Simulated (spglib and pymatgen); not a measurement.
Cs$_{2}$CrCl$_{4}$: tetragonal, a = 5.1078 Å, b = 5.1078 Å, c = 16.8204 Å, α = 90.00°, β = 90.00°, γ = 90.00°.

### Question
Compute d for (1 1 -1) and (3 -2 0) and their interplanar angle.

### Answer
d(1 1 -1) = 3.531 Å, d(3 -2 0) = 1.417 Å, angle between normals 78.9°; both lie in the zone [-2 -3 -5].

### Question
Compute d for (201) and (-1 0 1) and their interplanar angle.

### Answer
d(201) = 2.525 Å, d(-1 0 1) = 4.887 Å, angle between normals 154.5°; both lie in the zone [0 -1 0].

### Question
Compute d for (3 -1 3) and (3 1 -1) and their interplanar angle.

### Answer
d(3 -1 3) = 1.552 Å, d(3 1 -1) = 1.608 Å, angle between normals 42.4°; both lie in the zone [-1 6 3].

Structure: Materials Project mp-28497, relaxed with DFT. (spglib and pymatgen; tolerance 0.01 Å.)
